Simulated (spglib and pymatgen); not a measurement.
**Cu$_{6}$Sn$_{5}$: one structure**

An unreduced description of a crystal follows.

```xyz
22
Lattice="1.3259 0.0798 12.4402 2.2014 4.3676 -4.4062 1.2156 13.3496 2.0771" Properties=species:S:1:pos:R:3 pbc="T T T"
Cu     1.5047     1.8317    11.0464
Cu     1.8871     8.8392     2.7011
Cu     2.2632    13.8580     2.7016
Cu     3.9567    16.0834     6.7484
Cu     2.4210    10.3266    13.1964
Cu     1.8040     6.6865    10.9734
Cu     3.2134    12.4616     4.6224
Cu     1.9424     3.9756     2.6232
Cu     3.5014     7.3382     9.1107
Cu     2.9250    14.0425    10.6529
Cu     2.8372     7.4428     4.6218
Cu     1.1438     5.2174     0.5750
Sn     1.4868     5.1207     5.2005
Sn     3.5720    12.0678     9.0206
Sn     2.9979     6.4883     2.0521
Sn     2.8545     9.3129    10.7431
Sn     0.8870     1.4629     3.1942
Sn     3.6137    16.1801     2.1230
Sn     2.4308    12.5368     0.3647
Sn     3.3056    15.8787    -1.1559
Sn     1.7949     5.4221     8.4793
Sn     2.6697     8.7640     6.9588
```

**Question.** Find the space group, the conventional cell and the occupied Wyckoff positions.

**Answer.** Monoclinic, point group 2/m, Pearson symbol mS44; the primitive cell holds 22 atoms. Sites, in one of the equivalent choices of origin:

Space group C2/c (No. 15); a = 10.958 Å, b = 7.299 Å, c = 9.837 Å, α = γ = 90.00°, β = 98.76°

```csv
atom,site,symmetry,x,y,z
Cu,8f,1,0.3982,0.0264,0.2955
Cu,8f,1,0.1941,0.0052,0.3908
Cu,4a,-1,0.0000,0.0000,0.0000
Cu,4e,2,0.0000,0.1618,0.7500
Sn,8f,1,0.3919,0.1629,0.0290
Sn,8f,1,0.2862,0.3442,0.3572
Sn,4e,2,0.0000,0.1992,0.2500
```

Coordinates from mp-1233 of the Materials Project (computed, not measured). Worked out with spglib and pymatgen to 0.01 Å.
